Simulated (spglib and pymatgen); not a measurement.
```yaml
crystal:
  lattice:
    - [7.13066, 0.00000, 0.00000]
    - [0.00000, 4.45693, 0.00000]
    - [0.00000, 0.00000, 7.15676]
  atoms:
    - { symbol: Gd, position: [0.52026, 0.25000, 0.18909] }
    - { symbol: Gd, position: [0.47974, 0.75000, 0.81091] }
    - { symbol: Gd, position: [0.97974, 0.75000, 0.68909] }
    - { symbol: Gd, position: [0.02026, 0.25000, 0.31091] }
    - { symbol: Ge, position: [0.69781, 0.25000, 0.60737] }
    - { symbol: Ge, position: [0.30219, 0.75000, 0.39263] }
    - { symbol: Ge, position: [0.80219, 0.75000, 0.10737] }
    - { symbol: Ge, position: [0.19781, 0.25000, 0.89263] }
    - { symbol: Ru, position: [0.15122, 0.75000, 0.06461] }
    - { symbol: Ru, position: [0.84878, 0.25000, 0.93539] }
    - { symbol: Ru, position: [0.34878, 0.25000, 0.56461] }
    - { symbol: Ru, position: [0.65122, 0.75000, 0.43539] }
```

Q: Determine the space group and list the independent atoms.

A: Orthorhombic, point group mmm, Pearson symbol oP12; the primitive cell holds 12 atoms. Sites, in one of the equivalent choices of origin:

Space group Pnma (No. 62); a = 7.131 Å, b = 4.457 Å, c = 7.157 Å, α = β = γ = 90.00°

| atom | site | symmetry | x | y | z |
|---|---|---|---|---|---|
| Gd | 4c | .m. | 0.0203 | 0.2500 | 0.3109 |
| Ge | 4c | .m. | 0.1978 | 0.2500 | 0.8926 |
| Ru | 4c | .m. | 0.1512 | 0.7500 | 0.0646 |

The structure is the DFT-relaxed one (GGA, GGA+U or r2SCAN) of Materials Project entry mp-19714. Worked out with spglib and pymatgen to 0.01 Å.
